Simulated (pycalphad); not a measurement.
CALPHAD calculation (pycalphad, COST 507 light-alloy database (1999)), 1 atm. The database dates from 1999; later assessments differ in places, in temperatures and in the compounds included. Not assessed as a whole: an extrapolation from subsystems, which can miss ternary compounds. Amounts are mole fractions of atoms. Diffusion is slow at the low end, where real alloys seldom reach equilibrium.

Give the equilibrium state of Mg-0.29Cu-1.39Cr-0.34Al (at.%) at 350 K.

HCP_A3, fraction 0.974, with <0.01 Cu, <0.01 Cr, <0.01 Al at.%; BCC_A2, fraction 0.015, with <0.01 Cu, 82.2 Cr, 17.8 Al at.%; CUMG2, fraction 0.009, with 33.3 Cu, no Cr, no Al at.%; ALCR2, fraction 0.002, with no Cu, 66.7 Cr, 33.3 Al at.%.

Give the equilibrium state of Mg-0.29Cu-1.39Cr-0.34Al (at.%) at 1200 K.

LIQUID, fraction 0.985, with 0.29 Cu, 0.01 Cr, 0.25 Al at.%; BCC_A2, fraction 0.015, with <0.01 Cu, 93.7 Cr, 6.3 Al at.%.

Database names, with the compositions (at.%) that they take in these runs: CUMG2: Mg 67 Cu 33; ALCR2: Cr 67 Al 33. BCC_A2 is bcc; HCP_A3 is hcp. An entry "none" or "no" means that the model of the phase leaves that element out.
